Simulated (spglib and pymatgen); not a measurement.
## Cs$_{2}$KPrCl$_{6}$: a form to analyse

```
Cs2KPrCl6
1.0
    0.00000     5.78865     5.78865
    5.78865     0.00000     5.78865
    5.78865     5.78865     0.00000
K Cs Pr Cl
1 2 1 6
Cartesian
  5.78865   5.78865   5.78865
  8.68297   8.68297   8.68297
  2.89432   2.89432   2.89432
  0.00000   0.00000   0.00000
  2.75436   5.78865   5.78865
  8.82294   5.78865   5.78865
  5.78865   2.75436   5.78865
  5.78865   8.82294   5.78865
  5.78865   5.78865   2.75436
  5.78865   5.78865   8.82294
```

Task: Give the reciprocal lattice vectors (with 2π) and the volume of the Brillouin zone.

Result: rows in 1/Å:
```
-0.5427   0.5427   0.5427
 0.5427  -0.5427   0.5427
 0.5427   0.5427  -0.5427
```

Zone volume 0.6394 Å⁻³.

Task: How many irreducible k-points remain of a Γ-centred 4×4×4 mesh, with time reversal?

Result: 8 of 64.

The structure is the DFT-relaxed one (GGA, GGA+U or r2SCAN) of Materials Project entry mp-1112721. Worked out with spglib and pymatgen to 0.01 Å.
